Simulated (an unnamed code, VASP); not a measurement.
# Cross-check of SrNi2As2 between VASP and the unnamed code

One calculation is typed for both programs; each brings its own data sets and cutoff. How far apart do they land?

Program: the unnamed code. Level of theory: plane waves, with VASP 6.6.1 beside it; single point at LDA and relaxation of cell and atoms at r2SCAN with rVV10. Results are calculated unless marked as measured.

### Step 1. The structure

It takes space group I4/mmm (No. 139, tetragonal). Conventional cell: a = 4.073 Å, b = 4.073 Å, c = 10.991 Å, α = 90.00°, β = 90.00°, γ = 90.00°. Nearest to Sr lie 10 As at 3.29 to 3.90 Å and 8 Ni at 3.42 Å. Ni has 4 As at 2.34 Å and 4 Ni at 2.88 Å and 4 Sr at 3.42 Å nearest. As has 4 Ni at 2.34 Å and 5 As at 3.19 to 3.69 Å and 5 Sr at 3.29 to 3.90 Å nearest. Farther neighbours are not listed.

Structure file:

```xyz
10
Lattice="-4.0733 4.0733 10.9912 0.0000 0.0000 10.9912 0.0000 4.0733 0.0000" Properties=species:S:1:pos:R:3 pbc="T T T"
Sr    0.0000    0.0000    0.0000
Sr   -2.0366    2.0366    5.4956
Ni    0.0000    2.0366    2.7478
Ni   -2.0366    4.0733    8.2434
Ni   -2.0366    4.0733   13.7390
Ni    0.0000    2.0366    8.2434
As    0.0000    0.0000    7.0923
As   -2.0366    2.0366   12.5879
As    0.0000    0.0000    3.8989
As   -2.0366    2.0366    9.3945
```

### Step 2. VASP: single point, LDA

With cell and atoms fixed, the geometry can't cause a difference; cores, projectors, grids and the points listed under the comparison can.

Lines of VASP's logs that name or quote its potential files are left out.

INCAR

```
SYSTEM = SrNi2As2
PREC = Accurate
ENCUT = 400
EDIFF = 1E-06
NELM = 100
ISMEAR = -1
SIGMA = 0.05
LREAL = .FALSE.
ALGO = Normal
GGA = CA
NBANDS = 55
ISPIN = 2
MAGMOM = 0 0 1 -1 1 -1 0 0 0 0
LASPH = .TRUE.
LMAXMIX = 4
LORBIT = 11
LWAVE = .FALSE.
LCHARG = .FALSE.
KPAR = 8
ISIF = 2
```

POSCAR

```
SrNi2As2
1.0
   -4.0732554650      4.0732554650     10.9912001768
    0.0000000000      0.0000000000     10.9912001768
    0.0000000000      4.0732554650      0.0000000000
Sr Ni As
2 4 4
Direct
    0.0000000000      0.0000000000      0.0000000000
    0.5000000000      0.0000000000      0.0000000000
    0.0000000000      0.2500000000      0.5000000000
    0.5000000000      0.2500000000      0.5000000000
    0.5000000000      0.7500000000      0.5000000000
    0.0000000000      0.7500000000      0.5000000000
    0.0000000000      0.6452732300      0.0000000000
    0.5000000000      0.6452732300      0.0000000000
    0.0000000000      0.3547267700      0.0000000000
    0.5000000000      0.3547267700      0.0000000000
```

KPOINTS

```
Automatic mesh
0
Gamma
8 8 8
0 0 0
```

The projector-augmented-wave data sets are Sr_sv, Ni and As (PBE family, release 64).

On the command line:

```
> mpirun -np 8 vasp_std
```

Numbers of over 12 decimals in the logs are rounded to 6 here.

What it wrote:

```text
[banner, memory and clock lines left out]
running    8 mpi-ranks, on    1 nodes
 distrk:  each k-point on    1 cores,    8 groups
 distr:  one band on    1 cores,    1 groups

 POSCAR found type information on POSCAR SrNiAs
 POSCAR found :  3 types and      10 ions
|                                                                             |
|           W    W    AA    RRRRR   N    N  II  N    N   GGGG   !!!           |
|           W    W   A  A   R    R  NN   N  II  NN   N  G    G  !!!           |
|           W    W  A    A  R    R  N N  N  II  N N  N  G       !!!           |
|           W WW W  AAAAAA  RRRRR   N  N N  II  N  N N  G  GGG   !            |
|           WW  WW  A    A  R   R   N   NN  II  N   NN  G    G                |
|           W    W  A    A  R    R  N    N  II  N    N   GGGG   !!!           |
|                                                                             |
|     For optimal performance we recommend to set                             |
|       NCORE = 2 up to number-of-cores-per-socket                            |
|     NCORE specifies how many cores store one orbital (NPAR=cpu/NCORE).      |
|     This setting can greatly improve the performance of VASP for DFT.       |
|     The default, NCORE=1 might be grossly inefficient on modern             |
|     multi-core architectures or massively parallel machines. Do your        |
|     Unfortunately you need to use the default for GW and RPA                |
|     calculations (for HF NCORE is supported but not extensively tested      |
|     yet).                                                                   |
|                                                                             |

|                                                                             |
|               ----> ADVICE to this user running VASP <----                  |
|                                                                             |
|     You enforced a specific xc type in the INCAR file but a different       |
|     [... a line on the potential file left out ...]
|     I HOPE YOU KNOW WHAT YOU ARE DOING!                                     |
|                                                                             |

 LDA part: xc-table for (Slater(with rela. corr.)+CA(PZ))
 , standard interpolation
 POSCAR, INCAR and KPOINTS ok, starting setup
 FFT: planning ... GRIDC
 FFT: planning ... GRID_SOFT
 FFT: planning ... GRID
 WAVECAR not read
 entering main loop
       N       E                     dE             d eps       ncg     rms          rms(c)
DAV:   1     0.599567535411E+03    0.59957E+03   -0.28671E+04 16500   0.126E+03
DAV:   2     0.890819120010E+00   -0.59868E+03   -0.56846E+03 16752   0.336E+02
DAV:   3    -0.605719749898E+02   -0.61463E+02   -0.58668E+02 19091   0.121E+02
DAV:   4    -0.647312435020E+02   -0.41593E+01   -0.41072E+01 26297   0.246E+01
DAV:   5    -0.649288062052E+02   -0.19756E+00   -0.19718E+00 25511   0.486E+00    0.406E+01
DAV:   6    -0.828129754055E+02   -0.17884E+02   -0.17984E+02 22155   0.138E+02    0.474E+01
DAV:   7    -0.589608815938E+02    0.23852E+02   -0.57861E+01 21192   0.893E+01    0.115E+01
DAV:   8    -0.600478542216E+02   -0.10870E+01   -0.18181E+01 24307   0.348E+01    0.138E+01
DAV:   9    -0.589365709377E+02    0.11113E+01   -0.55600E+00 23382   0.228E+01    0.497E+00
DAV:  10    -0.590356736054E+02   -0.99103E-01   -0.28244E-01 20810   0.281E+00    0.360E+00
DAV:  11    -0.590639720588E+02   -0.28298E-01   -0.46659E-02 23487   0.197E+00    0.246E+00
DAV:  12    -0.590772158953E+02   -0.13244E-01   -0.15179E-02 23401   0.938E-01    0.143E+00
DAV:  13    -0.590739513834E+02    0.32645E-02   -0.37147E-03 23674   0.547E-01    0.717E-01
DAV:  14    -0.590716962877E+02    0.22551E-02   -0.38637E-03 24577   0.648E-01    0.244E-01
DAV:  15    -0.590715759201E+02    0.12037E-03   -0.12095E-03 26391   0.198E-01    0.134E-01
DAV:  16    -0.590715638859E+02    0.12034E-04   -0.10351E-04 27200   0.710E-02    0.704E-02
DAV:  17    -0.590715705070E+02   -0.66210E-05   -0.26495E-05 24591   0.470E-02    0.354E-02
DAV:  18    -0.590715636670E+02    0.68400E-05   -0.22390E-05 22148   0.523E-02    0.172E-02
DAV:  19    -0.590715640039E+02   -0.33693E-06   -0.24660E-06 15051   0.902E-03
   1 F= -.59071564E+02 E0= -.59047752E+02  d E =-.476237E-01  mag=     0.0000
```

Parts of OUTCAR (step 2):

```text
ion  position               nearest neighbor table
   1  0.000  0.000  0.000-   8 3.29   8 3.29  10 3.29  10 3.29   8 3.29   8 3.29  10 3.29  10 3.29
                             4 3.42   3 3.42   5 3.42   5 3.42   6 3.42   6 3.42   4 3.42   3 3.42
   2  0.500  0.000  0.000-   7 3.29   7 3.29   9 3.29   9 3.29   7 3.29   7 3.29   9 3.29   9 3.29
                             3 3.42   4 3.42   5 3.42   6 3.42   6 3.42   5 3.42   3 3.42   4 3.42
   3  0.000  0.250  0.500-   9 2.34   9 2.34   8 2.34   8 2.34   5 2.88   5 2.88   5 2.88   5 2.88
                             2 3.42   1 3.42   2 3.42   1 3.42
   4  0.500  0.250  0.500-  10 2.34  10 2.34   7 2.34   7 2.34   6 2.88   6 2.88   6 2.88   6 2.88
                             1 3.42   1 3.42   2 3.42   2 3.42
   5  0.500  0.750  0.500-   8 2.34   8 2.34   9 2.34   9 2.34   3 2.88   3 2.88   3 2.88   3 2.88
                             2 3.42   1 3.42   1 3.42   2 3.42
   6  0.000  0.750  0.500-   7 2.34   7 2.34  10 2.34  10 2.34   4 2.88   4 2.88   4 2.88   4 2.88
                             1 3.42   2 3.42   2 3.42   1 3.42
   7  0.000  0.645  0.000-   6 2.34   4 2.34   6 2.34   4 2.34   2 3.29   2 3.29   2 3.29   2 3.29
                             1 3.90
   8  0.500  0.645  0.000-   5 2.34   3 2.34   5 2.34   3 2.34   1 3.29   1 3.29   1 3.29   1 3.29
                             2 3.90
   9  0.000  0.355  0.000-   3 2.34   3 2.34   5 2.34   5 2.34   2 3.29   2 3.29   2 3.29   2 3.29
                             1 3.90
  10  0.500  0.355  0.000-   4 2.34   4 2.34   6 2.34   6 2.34   1 3.29   1 3.29   1 3.29   1 3.29
                             2 3.90

  LATTYP: Found a simple tetragonal cell.
 ALAT       =     4.0732554650
 C/A-ratio  =     2.6983822329

 Subroutine GETGRP returns: Found 16 space group operations
 (whereof 16 operations were pure point group operations)

The static configuration has the point symmetry D_4h.

 Found     75 irreducible k-points:

   k-points           NKPTS =     75   k-points in BZ     NKDIM =     75   number of bands    NBANDS=     55

   dimension x,y,z NGX =    84 NGY =   72 NGZ =   28
   dimension x,y,z NGXF=   168 NGYF=  144 NGZF=   56

   ENCUT  =  400.0 eV  29.40 Ry    5.42 a.u.  20.24 17.92  6.64*2*pi/ulx,y,z

   NELECT =      80.0000    total number of electrons

 k-points in reciprocal lattice and weights: Automatic mesh
   0.00000000  0.00000000  0.00000000       0.002
   0.12500000  0.00000000  0.00000000       0.008
   0.25000000  0.00000000  0.00000000       0.008
   0.37500000  0.00000000  0.00000000       0.008
   0.50000000  0.00000000  0.00000000       0.004
   0.00000000  0.12500000  0.00000000       0.016
   0.12500000  0.12500000  0.00000000       0.004
   0.37500000  0.12500000  0.00000000       0.016
   0.50000000  0.12500000  0.00000000       0.016
[...]
0.37500000  0.37500000  0.50000000       0.004
   0.50000000  0.50000000  0.50000000       0.002

 average (electrostatic) potential at core
       1 -34.9825       2 -34.9825       3 -84.9986       4 -84.9986       5 -84.9986
       6 -84.9986       7 -48.4620       8 -48.4620       9 -48.4620      10 -48.4620

 E-fermi :   5.7603

 spin component 1
 k-point     1 :       0.0000    0.0000    0.0000
  band No.  band energies     occupation
    ...
     34       4.6313      1.00000
     35       4.6313      1.00000
     36       4.8437      1.00000
     37       4.8440      1.00000
     38       5.6099      0.95293
     39       5.7752      0.42587
     40       6.5334      0.00000
     41       6.7584      0.00000
     42       7.1988      0.00000
     43       7.1988      0.00000
    ...

 k-point     2 :       0.1250    0.0000    0.0000
  band No.  band energies     occupation
    ...
     34       4.3598      1.00000
     35       4.4435      1.00000
     36       5.0412      1.00000
     37       5.0769      1.00000
     38       5.5327      0.98956
     39       5.9007      0.05687
     40       5.9943      0.00919
     41       7.0002      0.00000
     42       7.0759      0.00000
     43       7.3471      0.00000
    ...

 k-point     3 :       0.2500    0.0000    0.0000
  band No.  band energies     occupation
    ...
     35       4.2149      1.00000
     36       5.2525      0.99996
     37       5.3970      0.99930
     38       5.4123      0.99905
     39       5.4498      0.99800
     40       6.0819      0.00161
     41       6.5901      0.00000
     42       7.0897      0.00000
     43       7.5073      0.00000
     44       7.5691      0.00000
    ...

 k-point     4 :       0.3750    0.0000    0.0000
  band No.  band energies     occupation
    ...
     34       4.0733      1.00000
     35       4.2337      1.00000
     36       4.8417      1.00000
     37       5.2462      0.99997
     38       5.6699      0.85905
     39       5.8363      0.17941
     40       6.0009      0.00806
     41       6.2022      0.00014
     42       7.1993      0.00000
     43       7.2469      0.00000
    ...

 k-point     5 :       0.5000    0.0000    0.0000
  band No.  band energies     occupation
    ...
     34       3.9338      1.00000
     35       4.4709      1.00000
     36       4.4709      1.00000
     37       5.4215      0.99886
     38       5.4215      0.99886
     39       5.9099      0.04777
     40       5.9099      0.04777
     41       6.6477      0.00000
     42       6.6477      0.00000
     43       7.4804      0.00000
    ...

 k-point     6 :       0.0000    0.1250    0.0000
  band No.  band energies     occupation
    ...
     34       4.3667      1.00000
     35       4.4405      1.00000
     36       5.0422      1.00000
     37       5.0752      1.00000
     38       5.2899      0.99992
     39       6.0238      0.00511
     40       6.1899      0.00019
     41       7.0115      0.00000
     42       7.0197      0.00000
     43       7.3934      0.00000
    ...

  Total       -5.5779617     -5.5779617     -5.8434078      0.0000000      0.0000000      0.0000000
  in kB      -49.0069524    -49.0069524    -51.3391133      0.0000000      0.0000000      0.0000000
  external PRESSURE =     -49.7843394 kB  Pullay stress =       0.0000000 kB

  energy-cutoff  :      400.00
  volume of cell :      182.36
      direct lattice vectors                 reciprocal lattice vectors
    -4.073255465  4.073255465 10.991200177    -0.245503875  0.000000000  0.000000000
     0.000000000  0.000000000 10.991200177     0.245503875  0.000000000  0.090981875
     0.000000000  4.073255465  0.000000000     0.245503875  0.245503875  0.000000000

 POSITION                                       TOTAL-FORCE (eV/Angst)
 -----------------------------------------------------------------------------------
      0.00000      0.00000      0.00000         0.000000      0.000000     -0.000000
     -2.03663      2.03663      5.49560         0.000000      0.000000     -0.000000
      0.00000      2.03663      2.74780        -0.000000      0.000000     -0.000000
     -2.03663      4.07326      8.24340         0.000000     -0.000000     -0.000000
     -2.03663      4.07326     13.73900         0.000000     -0.000000     -0.000000
      0.00000      2.03663      8.24340         0.000000     -0.000000     -0.000000
      0.00000      0.00000      7.09233        -0.000000      0.000000      0.111654
     -2.03663      2.03663     12.58793        -0.000000      0.000000      0.111654
      0.00000      0.00000      3.89887         0.000000     -0.000000     -0.111654
     -2.03663      2.03663      9.39447         0.000000      0.000000     -0.111654
 -----------------------------------------------------------------------------------
    total drift:                               -0.000000      0.000000     -0.000000

  FREE ENERGIE OF THE ION-ELECTRON SYSTEM (eV)
  ---------------------------------------------------
  free  energy   TOTEN  =       -59.0715640039 eV

  energy  without entropy=      -59.0239403045  energy(sigma->0) =      -59.04775215

 total charge
# of ion       s       p       d       tot
------------------------------------------
    1        2.005   5.713   0.246   7.964
    2        2.005   5.713   0.246   7.964
    3        0.457   0.485   8.477   9.419
    4        0.457   0.485   8.477   9.419
    5        0.457   0.485   8.477   9.419
    6        0.457   0.485   8.477   9.419
    7        1.227   1.529   0.070   2.827
    8        1.227   1.529   0.070   2.827
    9        1.227   1.529   0.070   2.827
   10        1.227   1.529   0.070   2.827
--------------------------------------------------
tot         10.745  19.483  34.683  64.911

 magnetization (x)
# of ion       s       p       d       tot
------------------------------------------
    1        0.000   0.000   0.000   0.000
    2        0.000   0.000   0.000   0.000
    3       -0.000  -0.000  -0.000  -0.000
    4        0.000   0.000   0.000   0.000
    5       -0.000  -0.000  -0.000  -0.000
    6        0.000   0.000   0.000   0.000
    7       -0.000   0.000  -0.000  -0.000
    8        0.000  -0.000   0.000   0.000
    9        0.000  -0.000   0.000   0.000
   10       -0.000   0.000  -0.000  -0.000
--------------------------------------------------
tot          0.000   0.000   0.000   0.000

[... 1 further part left out ...]
```

The moments of the start collapse, so the state is non-magnetic; other starts or orders were not tried. The PAW data sets were made with PBE, though LDA sets exist; this is a small mismatch. At this level the cell is under a tension of 5.0 GPa, so at these settings it is away from equilibrium.

(Part 1 of 3 ends here.)

[Lines on the potential files, build, host, timing and source positions are cut from VASP's logs without a mark.]

[Logs are printed without paths, hosts, clocks, repeated set-up lines and the standing remarks that a program may print on its own settings, such as how far it seeks lower states.]

[Hosts, paths, dates, database ids (printed as entryN), source tags and the programs' standing remarks are cut or masked in the printed files.]
